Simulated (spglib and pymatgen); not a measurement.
An unreduced description of a crystal follows.

```
CELL_PARAMETERS angstrom
     -2.94937    -0.54970     5.83265
      1.52699     4.14267     4.85050
      0.14576     9.22661     0.94327
ATOMIC_POSITIONS crystal
  F  0.64070 0.43068 0.04596
  F  0.09336 0.43068 0.04596
  F  0.64070 0.88334 0.59330
  F  0.64070 0.88334 0.04596
  F  0.64070 0.33600 0.59330
  F  0.18804 0.33600 0.59330
  K  0.64070 0.88334 0.31963
  Mo 0.64070 0.88334 0.81963
  Rb 0.14070 0.88334 0.56963
  Rb 0.14070 0.88334 0.06963
```

Problem. Find the space group, the conventional cell and the occupied Wyckoff positions.

Solution. Cubic, point group m-3m, Pearson symbol cF40; the primitive cell holds 10 atoms. Sites, in one of the equivalent choices of origin:

Space group Fm-3m (No. 225); a = b = c = 9.2759 Å, α = β = γ = 90.00°

```
atom  site  symmetry       x       y       z
----  ----  --------  ------  ------  ------
K       4b      m-3m  0.5000  0.5000  0.5000
Rb      8c      -43m  0.2500  0.2500  0.2500
Mo      4a      m-3m  0.0000  0.0000  0.0000
F      24e      4m.m  0.0000  0.0000  0.2263
```

The structure is the DFT-relaxed one (GGA, GGA+U or r2SCAN) of Materials Project entry mp-554168. Analysis: spglib and pymatgen, 0.01 Å.
